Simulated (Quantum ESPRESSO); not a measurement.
# Electric field gradients in MgO (changed cell)

```xyz
4
Lattice="3.5038 0.0000 0.0000 -1.7519 3.0344 0.0000 0.0000 0.0000 4.1363" Properties=species:S:1:pos:R:3 pbc="T T T"
Mg     1.7519     1.0115     3.1022
Mg     0.0000     2.0229     1.0341
O      1.7519     1.0115     1.0341
O      0.0000     2.0229     3.1022
```
The cell was made here from a computed Materials Project entry: strained by -1 % along the unique axis and by +0.5 % across it, atoms relaxed (PBE without dispersion, pw.x of a modified build of Quantum ESPRESSO, symmetry kept). The parent is MgO in P6₃/mmc; whether this form has been observed was not checked. Stability against distortions was not tested.

Computed: field gradients by PBE PAW (JTH datasets; density from pw.x of Quantum ESPRESSO, gradients reconstructed from it by a script), 22.5 Ha, k-mesh 7×7×6 through Γ.

| site | site symmetry | Vzz (10²¹ V/m²) | η_Q | ∣C_Q∣ (MHz) |
|---|---|---|---|---|
| Mg (atoms 1, 2) | -6m2 | -0.61 | 0.00 | 2.92 (²⁵Mg) |
| O (atoms 3, 4) | -6m2 | -0.85 | 0.00 | 0.53 (¹⁷O) |

Quadrupole moments taken as inputs (sizes, barn, from the tables of PySCF and pymatgen): ²⁵Mg 0.199, ¹⁷O 0.0256.

Convention: |Vzz| is the largest principal value, η_Q = (Vxx − Vyy)/Vzz, |C_Q| = |eQVzz/h|. Cores are frozen. Against all-electron runs on small test molecules, this scheme's |Vzz| missed by −2 to +6 % on O. Mg had no test against all-electron runs.
